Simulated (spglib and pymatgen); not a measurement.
```cif
data_Bi4O12Rh4
_chemical_formula_sum 'Bi4 Rh4 O12'
_space_group_name_H-M_alt 'Pnma'
_space_group_IT_number 62
_space_group_name_Hall '-P 2ac 2n'
_cell_length_a 5.92128
_cell_length_b 7.81221
_cell_length_c 5.44007
_cell_angle_alpha 90.000
_cell_angle_beta 90.000
_cell_angle_gamma 90.000
loop_
_atom_site_label
_atom_site_type_symbol
_atom_site_symmetry_multiplicity
_atom_site_Wyckoff_symbol
_atom_site_fract_x
_atom_site_fract_y
_atom_site_fract_z
_atom_site_occupancy
Bi1 Bi 4 c 0.06668 0.25000 0.98261 1
Rh1 Rh 4 b 0.00000 0.00000 0.50000 1
O1 O 8 d 0.18737 0.54669 0.17431 1
O2 O 4 c 0.45389 0.25000 0.12059 1
```

Question: List the strongest reflections for neutron radiation (λ = 1.5401 Å).

Answer: Simulated powder pattern, neutron, λ = 1.5401 Å (kinematic, ideal powder, no thermal factors, coherent scattering alone; the 30 strongest lines at most, above 1 %, up to 2θ = 90°):

```csv
2θ (°),I/Imax (%),hkl
31.96,42,(121)
36.30,25,(102)
38.10,32,(220)
38.15,33,(112)
38.28,29,(031)
41.30,30,(131)
41.68,33,(221)
43.27,16,(122)
45.22,49,(202)
46.38,16,(230)
46.44,52,(040)
46.77,19,(212)
49.04,19,(301)
50.50,42,(311)
54.71,25,(321)
56.37,22,(240)
58.08,17,(042)
58.14,100,(123)
61.27,21,(331)
65.25,22,(401)
66.83,36,(242)
68.88,23,(332)
70.19,18,(251)
71.33,21,(152)
76.91,16,(161)
77.37,19,(252)
80.23,27,(351)
82.90,26,(432)
83.12,24,(153)
84.56,22,(511)
```

Coordinates from mp-573119 of the Materials Project (computed, not measured). (spglib and pymatgen; tolerance 0.01 Å.)
